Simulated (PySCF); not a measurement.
Gas-phase reaction: 2 SnF2 + 3 H2 → 2 SnH3F + 2 F

Method: PySCF energies plus ideal-gas RRHO corrections (1 bar). † marks an energy on the PBE0/def2-TZVP geometry and frequencies; other levels use their own. MP2 and CCSD(T) freeze the core. Open shells (unrestricted): F (multiplicity 2); the rest are closed-shell singlets. Spin-orbit splitting is ignored; it lowers the true energy and changes the entropy of F. Sn: scalar-relativistic def2 core potential, no spin-orbit coupling. SnH3F: computed as isolated molecules; such fragments, hydroxides, amides, oligomers or adducts are transient or little studied in the gas. MP2 isn't extrapolated to the basis-set limit. CCSD(T) isn't extrapolated to the basis-set limit.

```
level               ΔH°(298 K), kJ
------------------  --------------
CCSD(T)/def2-SVP†              765
M06-2X/def2-TZVP†              896
MP2/def2-SVP†                  819
MP2/def2-TZVPP†                [?]
PBE/def2-SVP                   [?]
PBE/def2-TZVP†                 [?]
PBE0/def2-SVP†                 [?]
PBE0/def2-TZVP                 846
r2SCAN/def2-TZVP†              885
ωB97M-V/def2-TZVP†             870
```

Problem. Fill in the missing entries.

Solution. 
- MP2/def2-TZVPP†, ΔH°(298 K), kJ: 924
- PBE/def2-SVP, ΔH°(298 K), kJ: 904
- PBE/def2-TZVP†, ΔH°(298 K), kJ: 947
- PBE0/def2-SVP†, ΔH°(298 K), kJ: 796
